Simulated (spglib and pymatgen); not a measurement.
```cif
data_Al4Er4Pd4
_chemical_formula_sum 'Er4 Al4 Pd4'
_space_group_name_H-M_alt 'Pnma'
_space_group_IT_number 62
_space_group_name_Hall '-P 2ac 2n'
_cell_length_a 6.82966
_cell_length_b 4.40212
_cell_length_c 7.68973
_cell_angle_alpha 90.000
_cell_angle_beta 90.000
_cell_angle_gamma 90.000
loop_
_space_group_symop_operation_xyz
  'x, y, z'
  '-x, -y, -z'
  '-x+1/2, -y, z+1/2'
  'x+1/2, y, -z+1/2'
  'x+1/2, -y+1/2, -z+1/2'
  '-x+1/2, y+1/2, z+1/2'
  '-x, y+1/2, -z'
  'x, -y+1/2, z'
loop_
_atom_site_label
_atom_site_type_symbol
_atom_site_symmetry_multiplicity
_atom_site_Wyckoff_symbol
_atom_site_fract_x
_atom_site_fract_y
_atom_site_fract_z
_atom_site_occupancy
Er1 Er 4 c 0.03183 0.25000 0.31999 1
Al1 Al 4 c 0.14340 0.25000 0.93828 1
Pd1 Pd 4 c 0.22918 0.75000 0.11915 1
```

Problem. How many optical modes are there at Γ, of which symmetry, and which show in IR and Raman spectra?

Solution. Point group mmm, 12 atoms in the primitive cell, 36 modes. Γ = 6Ag + 3B1g + 6B2g + 3B3g + 3Au + 6B1u + 3B2u + 6B3u. Acoustic: B1u + B2u + B3u. IR active: 5B1u + 2B2u + 5B3u. Raman active: 6Ag + 3B1g + 6B2g + 3B3g. Silent: 3Au. (Labels as in phonopy's character tables, standard setting.)

The structure is the DFT-relaxed one (GGA, GGA+U or r2SCAN) of Materials Project entry mp-1102820. Worked out with spglib and pymatgen to 0.01 Å.
